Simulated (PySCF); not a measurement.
Gas-phase reaction: 2 HPO₃ + 2 H = 2 HPO₂ + H₂O₂

Energies from PySCF, thermal terms from the rigid-rotor harmonic-oscillator model, ideal gas at 1 bar. S°(298 K) at PBE0/def2-TZVP differs from the NASA 1993 table for H₂O₂ (-8 J/mol/K); whether the harmonic model or the table's entry is off was not settled. † marks an energy on the PBE0/def2-TZVP geometry and frequencies; other levels use their own. CCSD(T) freezes the core. 6-31G* has spherical d functions here. Open shells (unrestricted): H (multiplicity 2); the rest are closed-shell singlets. B3LYP is the form with VWN-RPA correlation. No R ln 2 is added for the mirror-image form of H₂O₂. HPO₃, HPO₂: computed as isolated molecules; such fragments, hydroxides, amides, oligomers or adducts are transient or little studied in the gas. CCSD(T) isn't extrapolated to the basis-set limit; its ΔH°(298 K) is -173.1 kJ in def2-SVP and -93.9 kJ in def2-TZVPP. The harmonic model lacks anharmonicity and excited electronic states, which grow with temperature; levels with a mode under 35 cm⁻¹ are left out. Internal rotation in HPO₃, HPO₂, H₂O₂ is treated as a harmonic vibration of one conformer, which makes the entropy rough.

```json
[
 {"level": "B3LYP/6-31G*", "ΔE electronic, kJ": "-205", "ΔH°(298 K), kJ": "-169", "ΔS°(298 K), J/K": "-39", "ΔG°(2000 K), kJ": "-41"},
 {"level": "BLYP/def2-TZVP†", "ΔE electronic, kJ": "-161", "ΔH°(298 K), kJ": "-124", "ΔS°(298 K), J/K": "-38", "ΔG°(2000 K), kJ": "0"},
 {"level": "CCSD(T)/def2-SVP†", "ΔE electronic, kJ": "-210", "ΔH°(298 K), kJ": "-173", "ΔS°(298 K), J/K": "-38", "ΔG°(2000 K), kJ": "-48"},
 {"level": "HF/6-31G*", "ΔE electronic, kJ": "-62", "ΔH°(298 K), kJ": "-21", "ΔS°(298 K), J/K": "-37", "ΔG°(2000 K), kJ": "103"},
 {"level": "HF/def2-TZVP†", "ΔE electronic, kJ": "4", "ΔH°(298 K), kJ": "41", "ΔS°(298 K), J/K": "-38", "ΔG°(2000 K), kJ": "166"},
 {"level": "PBE0/def2-QZVP†", "ΔE electronic, kJ": "-111", "ΔH°(298 K), kJ": "-75", "ΔS°(298 K), J/K": "-38", "ΔG°(2000 K), kJ": "50"},
 {"level": "PBE0/def2-SVP†", "ΔE electronic, kJ": "-187", "ΔH°(298 K), kJ": "-150", "ΔS°(298 K), J/K": "-38", "ΔG°(2000 K), kJ": "-25"},
 {"level": "PBE0/def2-TZVP", "ΔE electronic, kJ": "-104", "ΔH°(298 K), kJ": "-68", "ΔS°(298 K), J/K": "-38", "ΔG°(2000 K), kJ": "57"},
 {"level": "ωB97M-V/def2-TZVP†", "ΔE electronic, kJ": "-137", "ΔH°(298 K), kJ": "-101", "ΔS°(298 K), J/K": "-38", "ΔG°(2000 K), kJ": "24"},
 {"level": "ωB97X-V/def2-TZVP†", "ΔE electronic, kJ": "-119", "ΔH°(298 K), kJ": "-82", "ΔS°(298 K), J/K": "-38", "ΔG°(2000 K), kJ": "43"}
]
```
ΔH° is lowest at CCSD(T)/def2-SVP† and highest at HF/def2-TZVP†. No reference value is set beside these.
